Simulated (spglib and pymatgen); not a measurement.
Total pair distribution g(r) of the ideal crystal, all pairs weighted alike, broadened by a Gaussian of σ = 0.08 Å:

| r (Å) | g(r) |
|---|---|
| 1.6 | 0.00 |
| 1.7 | 0.06 |
| 1.8 | 0.85 |
| 1.9 | 3.07 |
| 2.0 | 3.00 |
| 2.1 | 1.50 |
| 2.2 | 0.51 |
| 2.3 | 0.05 |
| 2.4 | 0.00 |
| 2.5 | 0.04 |
| 2.6 | 0.71 |
| 2.7 | 2.93 |
| 2.8 | 2.90 |
| 2.9 | 1.21 |
| 3.0 | 0.82 |
| 3.1 | 0.57 |
| 3.2 | 0.45 |
| 3.3 | 0.27 |
| 3.4 | 0.25 |
| 3.5 | 0.41 |
| 3.6 | 0.62 |
| 3.7 | 1.64 |
| 3.8 | 2.58 |
| 3.9 | 1.77 |
| 4.0 | 0.82 |
| 4.1 | 0.28 |
| 4.2 | 0.37 |
| 4.3 | 0.61 |
| 4.4 | 0.86 |
| 4.5 | 1.55 |
| 4.6 | 1.97 |
| 4.7 | 1.70 |
| 4.8 | 1.15 |
| 4.9 | 0.53 |
| 5.0 | 0.08 |
| 5.1 | 0.04 |
| 5.2 | 0.34 |
| 5.3 | 1.01 |
| 5.4 | 1.32 |
| 5.5 | 1.40 |
| 5.6 | 1.41 |
| 5.7 | 1.05 |
| 5.8 | 0.81 |
| 5.9 | 0.63 |
| 6.0 | 0.28 |

### Question
Which structure gives this pair distribution?
A. CsSbWO6, Imma (No. 74), a = 7.3274 Å, b = 7.4339 Å, c = 10.5021 Å, α = β = γ = 90.00°
B. CsLa(WO4)2, C2/c (No. 15), a = 11.0833 Å, b = 11.0990 Å, c = 7.6999 Å, α = γ = 90.00°, β = 129.85°
C. Cs2Zr(WO4)3, C2 (No. 5), a = 12.9119 Å, b = 7.4522 Å, c = 7.5766 Å, α = γ = 90.00°, β = 124.55°

### Answer
C, Cs2Zr(WO4)3, C2 (No. 5), a = 12.9119 Å, b = 7.4522 Å, c = 7.5766 Å, α = γ = 90.00°, β = 124.55°

Other candidates: CsLa(WO4)2, DFT-relaxed, Materials Project mp-1213173; CsSbWO6, DFT-relaxed, Materials Project mp-1540169.

Structure: Materials Project mp-1226158, relaxed with DFT. Analysis: spglib and pymatgen, 0.01 Å.
